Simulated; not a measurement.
C3H11ClSi2, SMILES Cl[Si@](C)([SiH3])CC.

The structure is a stationary point at r2SCAN-D4/def2-SVP. The structure was generated by enumeration; whether it is a known compound was not checked. One conformer was computed; it need not be the lowest.

Two levels are set side by side: PBE/def2-SVPD and CAM-B3LYP/def2-SVPD. Energy differences of separate SCF runs at the same geometry; the states with an electron removed or added have multiplicity 2 and 2. Differences are taken from unrounded values.

| quantity | CAM-B3LYP | PBE | PBE minus CAM-B3LYP |
|---|---|---|---|
| vertical ionisation energy (eV) | 9.71 | 9.14 | -0.56 |
| vertical singlet–triplet gap (eV) | 6.04 | 5.37 | -0.67 |
